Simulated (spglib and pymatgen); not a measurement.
**Ca5Sn3H in I4/mcm**

Space group I4/mcm (No. 140); a = b = 8.1861 Å, c = 14.9273 Å, α = β = γ = 90.00°

```tsv
atom	site	symmetry	x	y	z
Ca	4c	4/m..	0.0000	0.0000	0.0000
Ca	16l	..m	0.3381	0.1619	0.1517
Sn	4a	422	0.0000	0.0000	0.2500
Sn	8h	m.2m	0.1259	0.3741	0.0000
H	4b	-42m	0.0000	0.5000	0.2500
```

**Question.** Do the factor-group analysis of the Γ-point phonons.

**Answer.** Point group 4/mmm, 18 atoms in the primitive cell, 54 modes. Γ = 3A1g + 3A2g + 2B1g + 4B2g + 6Eg + 2A1u + 6A2u + 3B1u + B2u + 9Eu. Acoustic: A2u + Eu. IR active: 5A2u + 8Eu. Raman active: 3A1g + 2B1g + 4B2g + 6Eg. Silent: 3A2g + 2A1u + 3B1u + B2u. (Labels as in phonopy's character tables, standard setting.)

Coordinates from mp-1106280 of the Materials Project (computed, not measured). (spglib and pymatgen; tolerance 0.01 Å.)
